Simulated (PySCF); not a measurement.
Gas-phase reaction: 2 AlCl₂NH₂ + Al₂H₆ → 2 NH₃ + 4 Cl + 4 AlH

Computed with PySCF and rigid-rotor harmonic-oscillator thermochemistry at 1 bar. † marks an energy on the PBE0/def2-TZVP geometry and frequencies; other levels use their own. MP2 and CCSD(T) freeze the core. 6-31G* has spherical d functions here. Open shells (unrestricted): Cl (multiplicity 2, electronic degeneracy 6); the rest are closed-shell singlets. Spin-orbit splitting is ignored; it lowers the true energy and changes the entropy of Cl. AlCl₂NH₂, Al₂H₆: computed as isolated molecules; such fragments, hydroxides, amides, oligomers or adducts are transient or little studied in the gas. MP2 isn't extrapolated to the basis-set limit; its ΔH°(298 K) is 2255.7 kJ in def2-SVP and 2348.7 kJ in def2-TZVPP. CCSD(T) isn't extrapolated to the basis-set limit; its ΔH°(298 K) is 2119.9 kJ in def2-SVP and 2202.2 kJ in def2-TZVPP. The harmonic model lacks anharmonicity and excited electronic states, which grow with temperature; levels with a mode under 35 cm⁻¹ are left out.

ΔH° and ΔS° at 298 K: CCSD(T)/def2-SVP† 2120 kJ, 888 J/K; CCSD(T)/def2-TZVPP† 2202 kJ, 888 J/K; HF/6-31G* 1838 kJ, 897 J/K; M06-2X/def2-TZVP† 2278 kJ, 888 J/K; MP2/def2-SVP† 2256 kJ, 888 J/K.

Problem. With the heat capacities included, give log10 K (1 bar) at 600, 800, 1600, 1800, 2000 K from CCSD(T)/def2-SVP†, CCSD(T)/def2-TZVPP†, HF/6-31G*, M06-2X/def2-TZVP†, MP2/def2-SVP†.

Solution. 
| T (K) | CCSD(T)/def2-SVP† | CCSD(T)/def2-TZVPP† | HF/6-31G* | M06-2X/def2-TZVP† | MP2/def2-SVP† |
|---|---|---|---|---|---|
| 600 | -138.2 | -145.4 | -113.2 | -152.0 | -150.0 |
| 800 | -92.3 | -97.6 | -73.3 | -102.6 | -101.1 |
| 1600 | -24.0 | -26.6 | -14.2 | -29.1 | -28.4 |
| 1800 | -16.5 | -18.9 | -7.7 | -21.1 | -20.4 |
| 2000 | -10.5 | -12.7 | -2.6 | -14.7 | -14.1 |
